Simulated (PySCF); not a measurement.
Gas-phase reaction: 3 vinylsilane + 2 CH₄ → 3 ethylsilane + C₂H₂ (acetylene)

Computed with PySCF and rigid-rotor harmonic-oscillator thermochemistry at 1 bar. † marks an energy on the PBE0/def2-TZVP geometry and frequencies; other levels use their own. MP2 and CCSD(T) freeze the core. 6-31G* has spherical d functions here. All species are closed-shell singlets. B3LYP is the form with VWN-RPA correlation. MP2 isn't extrapolated to the basis-set limit. CCSD(T) isn't extrapolated to the basis-set limit.

```tsv
level	ΔH°(298 K), kJ
B3LYP/def2-TZVP†	(withheld)
CCSD(T)/def2-TZVPP†	-7
HF/6-31G*	14
MP2/def2-SVP†	(withheld)
PBE0/def2-SVP†	-27
PBE0/def2-TZVP	(withheld)
LDA/def2-TZVP†	-46
ωB97M-V/def2-TZVP†	(withheld)
```

Problem. Complete the blanks.

Solution. 
- B3LYP/def2-TZVP†, ΔH°(298 K), kJ: 22
- MP2/def2-SVP†, ΔH°(298 K), kJ: -38
- PBE0/def2-TZVP, ΔH°(298 K), kJ: -14
- ωB97M-V/def2-TZVP†, ΔH°(298 K), kJ: -13
